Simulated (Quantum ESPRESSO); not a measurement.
K₂TlSbBr₆, space group Fm-3m (No. 225):

```
CELL_PARAMETERS angstrom
      0.00000     5.93394     5.93394
      5.93394     0.00000     5.93394
      5.93394     5.93394     0.00000
ATOMIC_POSITIONS crystal
  K  0.75000 0.75000 0.75000
  K  0.25000 0.25000 0.25000
  Tl 0.50000 0.50000 0.50000
  Sb 0.00000 0.00000 0.00000
  Br 0.76320 0.23680 0.23680
  Br 0.23680 0.76320 0.76320
  Br 0.23680 0.76320 0.23680
  Br 0.76320 0.23680 0.76320
  Br 0.23680 0.23680 0.76320
  Br 0.76320 0.76320 0.23680
```
Geometry: a computed entry of the Materials Project; it was not checked against measured cells. It is K2TlSbBr6 in Fm-3m; whether this form has been observed was not checked. Stability against distortions was not tested.

```json
[
 {"site": "K", "Wyckoff letter": "c", "site symmetry": "-43m"},
 {"site": "Tl", "Wyckoff letter": "b", "site symmetry": "m-3m"},
 {"site": "Sb", "Wyckoff letter": "a", "site symmetry": "m-3m"},
 {"site": "Br", "Wyckoff letter": "e", "site symmetry": "4mm"}
]
```

Cores are frozen. Against all-electron runs on small test molecules, this scheme's |Vzz| missed by −5 % on Br.

### Question
Where does symmetry force the field gradient to vanish or to be axial, and what does the PAW reconstruction of the field gradient on a scalar-relativistic PBE ground state (a modified build of Quantum ESPRESSO, JTH datasets) give?

### Answer
```csv
site,by symmetry,Vzz (a.u.),η_Q
K,vanishes (cubic site),0,–
Tl,vanishes (cubic site),0,–
Sb,vanishes (cubic site),0,–
Br,"axial, η = 0 (an axis of order 3 or more)",2.641,0.00
```
